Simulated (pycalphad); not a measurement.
An equivalent pycalphad script:

```python
from pycalphad import Database, equilibrium, calculate, variables as v
import numpy as np
db = Database('COST507.tdb')
comps = ['CR', 'ZN', 'VA']
phases = ['BCC_A2', 'CRZN13', 'CRZN17', 'HCP_ZN', 'LIQUID']
eq = equilibrium(db, comps, phases, {v.X('ZN'): 0.167, v.T: np.arange(1450, 349, -50), v.P: 101325, v.N: 1}, output=['HM', 'SM'])
```

Source of the numbers: pycalphad with the COST 507 light-alloy database (1999); pressure 1 atm. No gas phase is included, though pure Zn would boil below 1450 K. These are 1990s assessments: newer ones move some temperatures and phases. Phase fractions are per mole of atoms. Kinetics are ignored, which matters at the lower temperatures.

Results at three of the temperatures:

```
T = 900.00 K, P = 101325 Pa, N = 1 mol of atoms
G = -34441 J/mol, H = 17764 J/mol, S = 58.01 J/(mol K)  (SER reference)
chemical potentials (J/mol): Cr -31248, Zn -50368
phase             fraction      x(Cr)      x(Zn)
BCC_A2              0.8311     1.0000   4.49e-05
LIQUID              0.1689     0.0113     0.9887
```

```
T = 700.00 K, P = 101325 Pa, N = 1 mol of atoms
G = -23678 J/mol, H = 10428 J/mol, S = 48.72 J/(mol K)  (SER reference)
chemical potentials (J/mol): Cr -21394, Zn -35072
phase             fraction      x(Cr)      x(Zn)
BCC_A2              0.8202     1.0000    4.8e-05
CRZN13              0.1798     0.0714     0.9286
```

```
T = 500.00 K, P = 101325 Pa, N = 1 mol of atoms
G = -14811 J/mol, H = 4966 J/mol, S = 39.55 J/(mol K)  (SER reference)
chemical potentials (J/mol): Cr -13161, Zn -23038
phase             fraction      x(Cr)      x(Zn)
BCC_A2              0.8202     1.0000   3.74e-05
CRZN13              0.1798     0.0714     0.9286
```

Changes of the phase set, refined by bisection:

```csv
T (K),phases above,phases below
763 ± 1,bcc + liquid,bcc + CRZN13
```

Database names, with the compositions (at.%) that they take in these runs: CRZN13: Zn 93 Cr 7. BCC_A2 is bcc.
